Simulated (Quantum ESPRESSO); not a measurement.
Field gradients of K₂TlSbBr₆ from a PBE PAW density (pw.x of a modified build of Quantum ESPRESSO, JTH datasets) with the all-electron reconstruction of Petrilli and co-workers. The input of pw.x:

```
&CONTROL
  calculation = 'scf'
  prefix = 'x'
  pseudo_dir = './pseudo'
  outdir = './out'
  tprnfor = .true.
/
&SYSTEM
  ibrav = 0
  nat = 10
  ntyp = 4
  ecutwfc = 40
  ecutrho = 160
  occupations = 'fixed'
  nbnd = 48
/
&ELECTRONS
  conv_thr = 1e-11
/
ATOMIC_SPECIES
K 39.098 K.GGA_PBE-JTH.UPF
Tl 204.380 Tl.GGA_PBE-JTH.UPF
Sb 121.760 Sb.GGA_PBE-JTH.UPF
Br 79.904 Br.GGA_PBE-JTH.UPF
CELL_PARAMETERS angstrom
    0.000000000000     5.933940000000     5.933940000000
    5.933940000000     0.000000000000     5.933940000000
    5.933940000000     5.933940000000     0.000000000000
ATOMIC_POSITIONS crystal
K      0.750000000000     0.750000000000     0.750000000000
K      0.250000000000     0.250000000000     0.250000000000
Tl     0.500000000000     0.500000000000     0.500000000000
Sb     0.000000000000    -0.000000000000     0.000000000000
Br     0.763200000000     0.236800000000     0.236800000000
Br     0.236800000000     0.763200000000     0.763200000000
Br     0.236800000000     0.763200000000     0.236800000000
Br     0.763200000000     0.236800000000     0.763200000000
Br     0.236800000000     0.236800000000     0.763200000000
Br     0.763200000000     0.763200000000     0.236800000000
K_POINTS automatic
4 4 4 0 0 0
```
Geometry: a computed entry of the Materials Project; it was not checked against measured cells. It is K2TlSbBr6 in Fm-3m; whether this form has been observed was not checked. Stability against distortions was not tested.

Vzz is the sum of three terms, each taken along its main axis: the smooth valence density, the ions (nucleus and frozen core) with the augmentation charges of all other spheres, and the all-electron minus smooth density in the atom's own sphere. The split hangs on the datasets.  Cores are frozen. Against all-electron runs on small test molecules, this scheme's |Vzz| missed by −5 % on Br.

| site | smooth valence density | ions and other spheres | own sphere | Vzz (a.u.) |
|---|---|---|---|---|
| Br (atoms 5, 6, 7, 8, 9, 10) | -0.060 | 0.131 | (withheld) | (withheld) |

### Question
Fill in the missing entries.

### Answer

- Br (atoms 5, 6, 7, 8, 9, 10), own sphere: 2.570
- Br (atoms 5, 6, 7, 8, 9, 10), Vzz (a.u.): 2.641
